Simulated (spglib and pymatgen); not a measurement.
Space group Pnma (No. 62); a = 7.586 Å, b = 7.721 Å, c = 10.868 Å, α = 90.00°, β = 90.00°, γ = 90.00°

```csv
atom,site,symmetry,x,y,z
Cs,4c,.m.,0.4835,0.2500,0.1255
Fe,4a,-1,0.0000,0.0000,0.0000
Ag,4c,.m.,0.2035,0.7500,0.2568
F,4c,.m.,0.0517,0.2500,0.6758
F,4c,.m.,0.4420,0.2500,0.4833
F,8d,1,0.1298,0.0067,0.1554
F,8d,1,0.2193,0.0506,0.9145
```

Primitive lattice vectors (Å):
```
 7.5864   0.0000   0.0000
 0.0000   7.7214   0.0000
 0.0000   0.0000  10.8682
```

Q: Compute the reciprocal basis b1, b2, b3 (a_i·b_j = 2π δ_ij).

A: rows in 1/Å:
```
0.8282  0.0000  0.0000
0.0000  0.8137  0.0000
0.0000  0.0000  0.5781
```

Zone volume 0.3896 Å⁻³.

Q: Reduce the Γ-centred 6×6×4 Monkhorst–Pack mesh by symmetry and time reversal: how many points are left?

A: 48 of 144.

The structure is the DFT-relaxed one (GGA, GGA+U or r2SCAN) of Materials Project entry mp-1196464. Worked out with spglib and pymatgen to 0.01 Å.
